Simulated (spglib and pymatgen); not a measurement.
# Nd2Ni2Sn in Immm

Space group Immm (No. 71); a = 4.351 Å, b = 5.710 Å, c = 8.568 Å, α = β = γ = 90.00°

```tsv
atom	site	symmetry	x	y	z
Nd	4j	mm2	0.0000	0.5000	0.2027
Ni	4h	m2m	0.0000	0.2106	0.5000
Sn	2a	mmm	0.0000	0.0000	0.0000
```

Q: Decompose the zone-centre vibrations into irreducible representations and say which are IR or Raman active.

A: Point group mmm, 5 atoms in the primitive cell, 15 modes. Γ = 2Ag + B1g + B2g + 2B3g + 3B1u + 3B2u + 3B3u. Acoustic: B1u + B2u + B3u. IR active: 2B1u + 2B2u + 2B3u. Raman active: 2Ag + B1g + B2g + 2B3g. Silent: none. (Labels as in phonopy's character tables, standard setting.)

The structure is the DFT-relaxed one (GGA, GGA+U or r2SCAN) of Materials Project entry mp-1207129. Analysis: spglib and pymatgen, 0.01 Å.
